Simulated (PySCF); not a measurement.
Gas-phase reaction: 2 SnHCl + 4 HCl ⇌ 2 SnCl3 + 3 H2

Method: PySCF energies (xtb for GFN2) plus ideal-gas RRHO corrections (1 bar). † marks an energy on the PBE0/def2-TZVP geometry and frequencies; other levels use their own. MP2 freezes the core. Open shells (unrestricted): SnCl3 (multiplicity 2); the rest are closed-shell singlets. GFN2 has no spin-polarisation term. B3LYP is the form with VWN-RPA correlation. Sn: scalar-relativistic def2 core potential, no spin-orbit coupling. SnHCl, SnCl3: computed as isolated molecules; such fragments, hydroxides, amides, oligomers or adducts are transient or little studied in the gas. MP2 isn't extrapolated to the basis-set limit; its ΔH°(298 K) is -214.4 kJ in def2-SVP and -199.5 kJ in def2-TZVPP. The harmonic model lacks anharmonicity and excited electronic states, which grow with temperature; levels with a mode under 35 cm⁻¹ are left out. Soft modes under 120 cm⁻¹ make the harmonic entropy rough for SnCl3.

| level | ΔE electronic, kJ | ΔH°(298 K), kJ | ΔS°(298 K), J/K | ΔG°(1400 K), kJ |
|---|---|---|---|---|
| B3LYP/def2-TZVP† | -189 | -192 | -201 | 56 |
| BLYP/def2-TZVP† | -192 | -194 | -201 | 53 |
| GFN2-xTB | -130 | -126 | -177 | 92 |
| M06-2X/def2-TZVP† | -293 | -295 | -201 | -47 |
| MP2/def2-SVP† | -212 | -214 | -201 | 33 |
| PBE/def2-TZVP† | -216 | -219 | -201 | 29 |
| PBE0/def2-QZVP† | -201 | -203 | -201 | 45 |
| PBE0/def2-SVP† | -199 | -201 | -201 | 46 |
| PBE0/def2-TZVP | -211 | -213 | -201 | 34 |
| ωB97M-V/def2-TZVP† | -211 | -213 | -201 | 34 |
| ωB97X-V/def2-TZVP† | -213 | -216 | -201 | 32 |
ΔH° is lowest at M06-2X/def2-TZVP† and highest at GFN2-xTB. No reference value is set beside these.
